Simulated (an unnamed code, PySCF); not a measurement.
Reaction (SMILES): CCCS + 3 [H][H] (H2) → 3 C (CH4) + S (H2S)
Geometries: B3LYP-D3(BJ)/def2-TZVP minima from the unnamed code, one conformer each, not searched for the lowest.
Geometry of the first species:
```xyz
12

C     -2.4057     0.1959    -0.1095
C     -0.9818     0.3628     0.4177
C      0.0462    -0.3022    -0.4884
S      1.7678    -0.2020     0.1171
H     -2.6783    -0.8597    -0.1806
H     -3.1274     0.6822     0.5488
H     -2.5142     0.6342    -1.1043
H     -0.7434     1.4264     0.5089
H     -0.8972    -0.0589     1.4217
H     -0.0003     0.1052    -1.4992
H     -0.1489    -1.3738    -0.5657
H      1.8724     1.1370     0.0777
```
Charge 0, spin multiplicity 1.

Wanted: energy of full hydrogenation (enthalpy at 298 K, with B3LYP-D3(BJ) rigid-rotor harmonic-oscillator terms from PySCF), in kcal/mol. Valence correlation only, unless marked. Spin-orbit coupling is left out. No relativistic terms. CBS marks a two-point X^-3 extrapolation of the correlation energy; Hartree-Fock from the larger set. [CCSD(T)-MP2]/basis is that difference in the basis named.

From measured enthalpies of formation at 298 K: -42.1 kcal/mol (CCCS -16.2, CRC Handbook; [H][H] (H2) 0.0, ATcT 1.112; C (CH4) -17.8, ATcT 1.112; S (H2S) -4.9, G2/97 table). It holds spin-orbit effects, and any other conformers, which the calculations lack, and core correlation, which the frozen-core levels lack. This is an older compilation, not checked against later work.

| level | program | energy of full hydrogenation (kcal/mol) | error against measurement |
|---|---|---|---|
| PBE-D3(BJ)/def2-TZVPD | unnamed code + dftd3 | -39.9 | 2.2 |
| PBE0-D4/def2-TZVP | unnamed code + dftd4 | -41.9 | 0.2 |
| PBE0/def2-TZVPD | unnamed code | -44.6 | -2.5 |
| BHLYP-D4/def2-TZVPD | unnamed code + dftd4 | -46.1 | -4.0 |
| BHLYP/def2-TZVPD | unnamed code | -49.7 | -7.6 |
| TPSSh/def2-TZVPD | PySCF | -43.5 | -1.4 |
| r2SCANh/def2-TZVPD | unnamed code | -43.2 | -1.1 |
| M06-2X/def2-TZVPD | PySCF | -39.3 | 2.8 |
| HSE06-D3(BJ)/def2-TZVPD | unnamed code + dftd3 | -42.4 | -0.3 |
| HSE06-D4/def2-TZVPD | unnamed code + dftd4 | -42.1 | 0.0 |
| RI-MP2/CBS(cc-pV(T+d)Z,cc-pV(Q+d)Z) | unnamed code | -39.3 | 2.8 |
| SCS-MP2/aug-cc-pV(D+d)Z | unnamed code | -41.5 | 0.6 |
| CCSD(T)/cc-pV(T+d)Z | unnamed code | -43.0 | -0.9 |
| RI-MP2/CBS(aug-cc-pV(T+d)Z,aug-cc-pV(Q+d)Z)+[CCSD(T)-MP2]/aug-cc-pV(D+d)Z | unnamed code | -41.2 | 0.9 |
| RI-MP2/CBS(aug-cc-pV(T+d)Z,aug-cc-pV(Q+d)Z)+[CCSD(T)-MP2]/aug-cc-pV(T+d)Z | unnamed code | -41.6 | 0.5 |
